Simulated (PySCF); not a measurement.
CCl$_{2}$F$_{2}$, triplet, at the geometry of the source list (a higher spin typed on purpose: for a closed-shell molecule this is an excited state); CASSCF(4,5)/STO-3G (PySCF).

Input for PySCF:
```python
from pyscf import gto, scf, mcscf
import numpy

mol = gto.M(
    atom='''
F    -0.062600   -0.936700   -1.012300
C    -0.010500   -0.083200    0.004700
F    -0.114600   -0.798900    1.121200
Cl   -1.361600    1.054400   -0.104600
Cl    1.549300    0.764400   -0.008900
''',
    basis='sto-3g',
    charge=0,
    spin=2,
    verbose=4,
)

mf = scf.ROHF(mol)
mf.kernel()
mc = mcscf.CASSCF(mf, 5, 4)
mc.fix_spin_(ss=2.0)
mc.kernel()
occ = numpy.linalg.eigvalsh(mc.fcisolver.make_rdm1(mc.ci, mc.ncas, mc.nelecas))[::-1]
ss = mc.fcisolver.spin_square(mc.ci, mc.ncas, mc.nelecas)[0]
print('natural occupations', occ.round(4), ' <S^2>', round(ss, 4))
```

It wrote (shortened):

```
PySCF version 2.14.0

[INPUT] verbose = 4
[INPUT] num. atoms = 5
[INPUT] num. electrons = 58
[INPUT] charge = 0
[INPUT] spin (= nelec alpha-beta = 2S) = 2
[INPUT] symmetry False subgroup None
[INPUT] Mole.unit = angstrom
[INPUT] Symbol           X                Y                Z      unit          X                Y                Z       unit  Magmom
[INPUT]  1 F     -0.062600000000  -0.936700000000  -1.012300000000 AA   -0.118296855398  -1.770106460880  -1.912969755897 Bohr   0.0
[INPUT]  2 C     -0.010500000000  -0.083200000000   0.004700000000 AA   -0.019842124308  -0.157225213564   0.008881712785 Bohr   0.0
[INPUT]  3 F     -0.114600000000  -0.798900000000   1.121200000000 AA   -0.216562613875  -1.509702200915   2.118760930862 Bohr   0.0
[INPUT]  4 Cl    -1.361600000000   1.054400000000  -0.104600000000 AA   -2.573051091208   1.992527225741  -0.197665352630 Bohr   0.0
[INPUT]  5 Cl     1.549300000000   0.764400000000  -0.008900000000 AA    2.927752684789   1.444506649618  -0.016818562509 Bohr   0.0

nuclear repulsion = 303.320553693202
number of shells = 19
number of NR pGTOs = 99
number of NR cGTOs = 33
basis = sto-3g
ecp = {}

******** <class 'pyscf.scf.rohf.ROHF'> ********
method = ROHF
initial guess = minao
damping factor = 0
level_shift factor = 0
DIIS = <class 'pyscf.scf.diis.CDIIS'>
diis_start_cycle = 1
diis_space = 8
diis_damp = 0
SCF conv_tol = 1e-09
SCF conv_tol_grad = None
SCF max_cycles = 50
direct_scf = True
direct_scf_tol = 1e-13
num. doubly occ = 28  num. singly occ = 2
Set gradient conv threshold to 3.16228e-05
init E= -1142.66839640263
  HOMO = 0.118124785000638  LUMO = 0.284746954206432  gap/eV = 4.53402
cycle= 1 E= -1142.16510343823  delta_E= 0.503  |g|= 0.574  |ddm|= 2.97
  HOMO = 0.0101190628920641  LUMO = 0.280691539410601  gap/eV = 7.36265
cycle= 2 E= -1142.30134846765  delta_E= -0.136  |g|= 0.202  |ddm|= 1.07
  HOMO = 0.125848070588418  LUMO = 0.388222096286299  gap/eV = 7.13956
cycle= 3 E= -1142.31962399101  delta_E= -0.0183  |g|= 0.0385  |ddm|= 0.256
  HOMO = 0.123088045748152  LUMO = 0.389761173790414  gap/eV = 7.25655
cycle= 4 E= -1142.32185490257  delta_E= -0.00223  |g|= 0.00907  |ddm|= 0.193
  HOMO = 0.124005991124092  LUMO = 0.39061054134849  gap/eV = 7.25468
cycle= 5 E= -1142.32215570014  delta_E= -0.000301  |g|= 0.0057  |ddm|= 0.0589
  HOMO = 0.12423055235315  LUMO = 0.391039020713707  gap/eV = 7.26023
cycle= 6 E= -1142.32238727173  delta_E= -0.000232  |g|= 0.00634  |ddm|= 0.0522
  HOMO = 0.124194038988758  LUMO = 0.390804829413468  gap/eV = 7.25485
cycle= 7 E= -1142.32217566835  delta_E= 0.000212  |g|= 0.00546  |ddm|= 0.0518
  HOMO = 0.124092602709668  LUMO = 0.391252272065429  gap/eV = 7.26978
cycle= 8 E= -1142.32189032296  delta_E= 0.000285  |g|= 0.00216  |ddm|= 0.144
  HOMO = 0.124677492083305  LUMO = 0.39088391069729  gap/eV = 7.24385
cycle= 9 E= -1142.32189163409  delta_E= -1.31e-06  |g|= 0.000827  |ddm|= 0.0332
  HOMO = 0.124765167281455  LUMO = 0.391004875583372  gap/eV = 7.24475
cycle= 10 E= -1142.32188986519  delta_E= 1.77e-06  |g|= 0.000166  |ddm|= 0.0224
  HOMO = 0.124790694412934  LUMO = 0.390984509925097  gap/eV = 7.24350
cycle= 11 E= -1142.32188992347  delta_E= -5.83e-08  |g|= 5.22e-05  |ddm|= 0.00109
  HOMO = 0.124801518946702  LUMO = 0.39099434222465  gap/eV = 7.24348
cycle= 12 E= -1142.32188992958  delta_E= -6.11e-09  |g|= 2.71e-05  |ddm|= 0.000402
  HOMO = 0.12479284351098  LUMO = 0.390990614360406  gap/eV = 7.24361
cycle= 13 E= -1142.32188993077  delta_E= -1.19e-09  |g|= 1.01e-05  |ddm|= 0.000215
  HOMO = 0.124795667497988  LUMO = 0.390991283719697  gap/eV = 7.24355
cycle= 14 E= -1142.32188993106  delta_E= -2.89e-10  |g|= 6.27e-06  |ddm|= 0.00016
  HOMO = 0.12479712554095  LUMO = 0.39099007306632  gap/eV = 7.24348
Extra cycle  E= -1142.32188993121  delta_E= -1.46e-10  |g|= 4.48e-06  |ddm|= 3.21e-05
converged SCF energy = -1142.32188993121

******** <class 'pyscf.mcscf.mc1step.CASSCF'> ********
CAS (3e+1e, 5o), ncore = 27, nvir = 1
max_cycle_macro = 50
max_cycle_micro = 4
conv_tol = 1e-07
conv_tol_grad = None
orbital rotation max_stepsize = 0.02
orbital rotation threshold for CI restart = 0.01
augmented hessian ah_max_cycle = 30
augmented hessian ah_conv_tol = 1e-12
augmented hessian ah_linear dependence = 1e-14
augmented hessian ah_level shift = 1e-08
augmented hessian ah_start_tol = 2.5
augmented hessian ah_start_cycle = 3
augmented hessian ah_grad_trust_region = 3
kf_trust_region = 3
kf_interval = 4
ci_response_space = 4
ci_grad_trust_region = 3
with_dep4 0
natorb = False
canonicalization = True
sorting_mo_energy = False
ao2mo_level = 2
internal_rotation = False
******** <class 'pyscf.fci.addons.SpinPenaltyFCISolver'> ********
max. cycles = 50
conv_tol = 1e-08
davidson only = True
linear dependence = 1e-12
level shift = 0.001
max iter space = 12
nroots = 1
pspace_size = 400
spin = None
CASCI E = -1142.33862416150  S^2 = 2.0000000
Set conv_tol_grad to 0.000316228
macro iter   1 ( 21 JK    4 micro), CASSCF E = -1142.34447942937  dE = -5.85526787e-03  S^2 = 2.0000000
               |grad[o]|=0.0307  |grad[c]|=0.0241  |ddm|=0.0256  |maxRot[o]|=0.145
macro iter   2 ( 21 JK    4 micro), CASSCF E = -1142.34516552583  dE = -6.86096464e-04  S^2 = 2.0000000
               |grad[o]|=0.0115  |grad[c]|=0.00498  |ddm|=0.0635  |maxRot[o]|=0.253
macro iter   3 ( 21 JK    4 micro), CASSCF E = -1142.34529856799  dE = -1.33042157e-04  S^2 = 2.0000000
               |grad[o]|=0.00632  |grad[c]|=0.00107  |ddm|=0.0213  |maxRot[o]|=0.315
macro iter   4 ( 21 JK    4 micro), CASSCF E = -1142.34539967007  dE = -1.01102081e-04  S^2 = 2.0000000
               |grad[o]|=0.00548  |grad[c]|=0.000694  |ddm|=0.0144  |maxRot[o]|=0.315
macro iter   5 ( 21 JK    4 micro), CASSCF E = -1142.34549322188  dE = -9.35518055e-05  S^2 = 2.0000000
               |grad[o]|=0.00506  |grad[c]|=0.000475  |ddm|=0.0196  |maxRot[o]|=0.315
macro iter   6 ( 20 JK    4 micro), CASSCF E = -1142.34562078373  dE = -1.27561857e-04  S^2 = 2.0000000
               |grad[o]|=0.00469  |grad[c]|=0.00109  |ddm|=0.0497  |maxRot[o]|=0.296
macro iter   7 ( 10 JK    4 micro), CASSCF E = -1142.34578022078  dE = -1.59437043e-04  S^2 = 2.0000000
               |grad[o]|=0.00371  |grad[c]|=0.0022  |ddm|=0.106  |maxRot[o]|=0.0568
macro iter   8 (  6 JK    2 micro), CASSCF E = -1142.34587508487  dE = -9.48640948e-05  S^2 = 2.0000000
               |grad[o]|=0.00143  |grad[c]|=0.00266  |ddm|=0.0532  |maxRot[o]|= 0.05
macro iter   9 ( 13 JK    4 micro), CASSCF E = -1142.34595620380  dE = -8.11189325e-05  S^2 = 2.0000000
               |grad[o]|=0.00319  |grad[c]|= 0.01  |ddm|=0.158  |maxRot[o]|=0.0544
macro iter  10 ( 21 JK    4 micro), CASSCF E = -1142.34586234001  dE =  9.38637911e-05  S^2 = 2.0000000
               |grad[o]|=0.0034  |grad[c]|=0.0112  |ddm|=0.044  |maxRot[o]|=0.0487
macro iter  11 ( 17 JK    4 micro), CASSCF E = -1142.34631261781  dE = -4.50277799e-04  S^2 = 2.0000000
               |grad[o]|=0.00486  |grad[c]|=0.0091  |ddm|=0.0601  |maxRot[o]|=0.0688
macro iter  12 ( 21 JK    4 micro), CASSCF E = -1142.34744395631  dE = -1.13133850e-03  S^2 = 2.0000000
               |grad[o]|=0.00242  |grad[c]|=0.0077  |ddm|=0.0603  |maxRot[o]|=0.0882
macro iter  13 ( 21 JK    4 micro), CASSCF E = -1142.34999470003  dE = -2.55074372e-03  S^2 = 2.0000000
               |grad[o]|=0.00594  |grad[c]|=0.0176  |ddm|=0.0912  |maxRot[o]|=0.145
macro iter  14 ( 21 JK    4 micro), CASSCF E = -1142.35261608560  dE = -2.62138557e-03  S^2 = 2.0000000
               |grad[o]|=0.0101  |grad[c]|=0.016  |ddm|=0.0701  |maxRot[o]|=0.112
macro iter  15 ( 18 JK    4 micro), CASSCF E = -1142.35378607455  dE = -1.16998895e-03  S^2 = 2.0000000
               |grad[o]|=0.00683  |grad[c]|=0.0085  |ddm|=0.0369  |maxRot[o]|=0.109
macro iter  16 ( 18 JK    4 micro), CASSCF E = -1142.35393726025  dE = -1.51185697e-04  S^2 = 2.0000000
               |grad[o]|=0.00233  |grad[c]|=0.00549  |ddm|=0.011  |maxRot[o]|=0.032
macro iter  17 ( 15 JK    3 micro), CASSCF E = -1142.35396869517  dE = -3.14349227e-05  S^2 = 2.0000000
               |grad[o]|=0.0013  |grad[c]|=0.000744  |ddm|=0.00126  |maxRot[o]|=0.0199
macro iter  18 (  6 JK    1 micro), CASSCF E = -1142.35396919085  dE = -4.95681661e-07  S^2 = 2.0000000
               |grad[o]|=0.000156  |grad[c]|=0.000221  |ddm|=9.9e-05  |maxRot[o]|=0.00262
macro iter  19 (  5 JK    1 micro), CASSCF E = -1142.35396920782  dE = -1.69670784e-08  S^2 = 2.0000000
               |grad[o]|=5.69e-05  |grad[c]|=3.78e-05  |ddm|=4.61e-05  |maxRot[o]|=0.000337
1-step CASSCF converged in  19 macro (317 JK  67 micro) steps
CASSCF canonicalization
Density matrix diagonal elements [1.60879272e+00 1.36069628e+00 7.83806639e-01 2.46244041e-01
 4.60328850e-04]
CASSCF energy = -1142.35396920782
CASCI E = -1142.35396920782  E(CI) = -3.95840559438716  S^2 = 2.0000000
natural occupations [1.9747e+00 1.0035e+00 9.9620e-01 2.5300e-02 3.0000e-04]  <S^2> 2.0
```
